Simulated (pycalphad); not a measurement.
Source of the numbers: pycalphad with the COST 507 light-alloy database (1999); pressure 1 atm. No gas phase is included, though pure Mg would boil below 1377 °C. The database dates from 1999; later assessments differ in places, in temperatures and in the compounds included. The system is extrapolated from its subsystems; higher-order compounds may be missing. Kinetics are ignored, which matters at the lower temperatures.

**Al-13.69Mg-7.866Fe (wt.%): equilibrium cooling sequence**

```csv
T (°C),phases above,phases below
989.5,liquid,AL13FE4 + liquid
567.5,AL13FE4 + liquid,AL13FE4 + fcc + liquid
450.5,AL13FE4 + fcc + liquid,AL13FE4 + ALMG_BETA + fcc
```

Changes were sought between steps of 40 K, so a narrower field can be missed.

Database names, with the compositions (at.%) that they take in these runs: AL13FE4: Al 76 Fe 24; ALMG_BETA: Al 61 Mg 39.
